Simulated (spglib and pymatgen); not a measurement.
A powder of LaSi$_{3}$Rh is tetragonal.

Simulated powder pattern, Mo Kα, λ = 0.71073 Å (kinematic, ideal powder, no thermal factors, no anomalous dispersion; the 18 strongest lines at most, above 1 %, up to 2θ = 45°):

| 2θ (°) | I/Imax (%) |
|---|---|
| 8.26 | 12 |
| 10.41 | 36 |
| 13.52 | 56 |
| 15.68 | 100 |
| 15.86 | 57 |
| 19.16 | 53 |
| 21.85 | 11 |
| 22.88 | 21 |
| 24.85 | 55 |
| 27.23 | 19 |
| 28.48 | 20 |
| 30.01 | 18 |
| 30.52 | 11 |
| 31.57 | 13 |
| 31.67 | 16 |
| 37.20 | 16 |
| 39.82 | 14 |
| 42.17 | 10 |

Index the lines and give the lattice centring and cell parameters.

Centring I, a = b = 4.2697 Å, c = 9.8693 Å, α = β = γ = 90.00°. Lines: 8.26° (002), 10.41° (101), 13.52° (110), 15.68° (103), 15.86° (112), 19.16° (200), 21.85° (211), 22.88° (105), 24.85° (213), 27.23° (220), 28.48° (116), 30.01° (215), 30.52° (310), 31.57° (303), 31.67° (312), 37.20° (323), 39.82° (316), 42.17° (413). The structure behind the pattern has space group I4mm (No. 107); the lines alone need not fix it.

Coordinates from mp-1070124 of the Materials Project (computed, not measured). Worked out with spglib and pymatgen to 0.01 Å.
